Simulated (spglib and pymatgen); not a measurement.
Here is the system:

```xyz
8
Lattice="2.9934 1.7282 7.1409 -2.9934 1.7282 7.1409 0.0000 -3.4564 7.1409" Properties=species:S:1:pos:R:3 pbc="T T T"
K      0.0000     0.0000     1.9504
K      0.0000     0.0000    19.4724
K      0.0000     0.0000    10.7114
Ag    -1.4967     0.8641    14.2818
Ag     0.0000     1.7282     7.1409
Ag     1.4967     0.8641    14.2818
As     0.0000     0.0000    16.1641
As     0.0000     0.0000     5.2586
```

### Question
Determine the space group and list the independent atoms.

### Answer
Trigonal, point group -3m, Pearson symbol hR8; the primitive cell holds 8 atoms. Sites, in one of the equivalent choices of origin:

Space group R-3m, hexagonal axes (No. 166); a = b = 5.9867 Å, c = 21.4228 Å, α = β = 90.00°, γ = 120.00°

```json
[
 {"atom": "K", "site": "6c", "symmetry": "3m", "x": "0.0000", "y": "0.0000", "z": "0.0910"},
 {"atom": "K", "site": "3b", "symmetry": "-3m", "x": "0.0000", "y": "0.0000", "z": "0.5000"},
 {"atom": "Ag", "site": "9e", "symmetry": ".2/m", "x": "0.0000", "y": "0.5000", "z": "0.0000"},
 {"atom": "As", "site": "6c", "symmetry": "3m", "x": "0.0000", "y": "0.0000", "z": "0.2455"}
]
```

Structure: Materials Project mp-14206, relaxed with DFT. Worked out with spglib and pymatgen to 0.01 Å.
